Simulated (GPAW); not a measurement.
Worked example: self-consistent single point of Be (P1, 4 atoms in the cell) in GPAW.

Level of theory: PBE, GPAW PAW datasets PBE (gpaw-data 1.0.1) (plane waves; GPAW).

The change in words: atoms moved at random. Reference geometry:
```yaml
crystal:
  lattice:
    - [2.31973, 0.00000, 0.00000]
    - [-1.15986, 2.00894, 0.00000]
    - [0.00000, 0.00000, 7.46374]
  atoms:
    - { symbol: Be, position: [0.00000, 0.00000, 0.00000] }
    - { symbol: Be, position: [0.00000, 0.00000, 0.50000] }
    - { symbol: Be, position: [0.33333, 0.66667, 0.25000] }
    - { symbol: Be, position: [0.66667, 0.33333, 0.75000] }
```

Reference input (self-consistent single point, DFT PBE, plane waves, GPAW PAW datasets PBE (gpaw-data 1.0.1)): mode = pw; ecut = 800 eV; xc = PBE; kpts = 16 16 5; mesh shift (steps) = 0 0 0; occupations.name = methfessel-paxton; occupations.width = 0.136 eV; occupations.order = 0; nbands = -12; convergence.density = 1e-05 e/electron; convergence.energy = 1e-05 eV/electron; symmetry.symmorphic = false. This run's input differs from it in these lines:

```diff
@@ -8,6 +8,6 @@
                     [0.000000, 0.000000, 7.463740]],
-              scaled_positions=[[0.000000, 0.000000, 0.000000],
-                                [0.000000, 0.000000, 0.500000],
-                                [0.333333, 0.666667, 0.250000],
-                                [0.666667, 0.333333, 0.750000]],
+              scaled_positions=[[-0.008025, -0.031622, 0.000084],
+                                [0.020986, 0.011216, 0.505367],
+                                [0.315680, 0.672605, 0.244494],
+                                [0.671359, 0.347801, 0.750055]],
               pbc=True)
```

Log, with long lists cut:

```
     iter     time        total  log10-change:
                         energy   eigst   dens
iter:   1 --:--:--   -14.561442
iter:   2 --:--:--   -14.564529   -1.77  -1.36
iter:   3 --:--:--   -14.565820   -2.86  -1.39
iter:   4 --:--:--   -14.568534   -3.69  -1.63
iter:   5 --:--:--   -14.570614   -3.79  -1.80
iter:   6 --:--:--   -14.570325   -4.22  -2.04
iter:   7 --:--:--   -14.570336   -5.73  -2.71
iter:   8 --:--:--   -14.570301c  -6.94  -2.80
iter:   9 --:--:--   -14.570300c  -7.92c -2.99
iter:  10 --:--:--   -14.570299c  -7.46c -3.04
iter:  11 --:--:--   -14.570296c  -7.92c -3.27
iter:  12 --:--:--   -14.570291c  -7.53c -3.42
iter:  13 --:--:--   -14.570291c  -9.92c -4.13
iter:  14 --:--:--   -14.570291c  -8.80c -4.17
iter:  15 --:--:--   -14.570291c -10.66c -4.64
iter:  16 --:--:--   -14.570291c -10.86c -4.73
iter:  17 --:--:--   -14.570291c -11.82c -4.96
iter:  18 --:--:--   -14.570291c -10.00c -5.00c
Converged after 18 iterations.

Dipole moment: (-0.484543, 0.362959, -0.014119) |e|*Ang

Energy contributions relative to reference atoms: (reference = -1592.739894)

Kinetic:         +5.880111
Potential:       -0.508878
External:        +0.000000
XC:             -19.709114
Entropy (-ST):   -0.001941
Local:           -0.231439
SIC:             +0.000000
--------------------------
Free energy:    -14.571261
Extrapolated:   -14.570291

Showing only first 2 kpts
 Kpt  Band  Eigenvalues  Occupancy
  0     2     -2.02658    2.00000
  0     3      2.39874    2.00000
  0     4      7.15991    0.00025
  0     5     15.76604    0.00000

  1     2     -1.23038    2.00000
  1     3      1.90388    2.00000
  1     4      7.83596    0.00000
  1     5     13.64886    0.00000

Fermi level: 6.80758

No gap
No difference between direct/indirect transitions
Energy (eV): -14.570291

Forces in eV/Ang:
  0 Be   -0.14797    0.29261   -0.11859
  1 Be   -0.17089   -0.02055   -0.30590
  2 Be    0.22164   -0.11858    0.34280
  3 Be    0.09722   -0.15349    0.08169

Stress tensor:
     0.047164     0.001880    -0.003092
     0.001880     0.045949    -0.000750
    -0.003092    -0.000750     0.069353
Stress (GPa, Voigt): [ 7.5564  7.3619 11.1116 -0.1202 -0.4954  0.3011]
```

The run converged in 18 iterations. GPAW prints stress with tension positive. Against the reference run the free energy rises by 8.9 meV/atom, the pressure goes from -8.96 to -8.68 GPa and the largest force goes from 0.000 to 0.425 eV/Å.

The starting cell was generated: these elements placed on a structure prototype, without a prior relaxation; it need not be a known phase or ordering of this composition. Its lattice was rescaled by a random factor within 2.5 % of one. For this run, on top of that: atoms moved at random. With a pressure of about -9 GPa the cell is away from its equilibrium volume at this level.

Cost on one core of a shared machine: roughly 4 min.
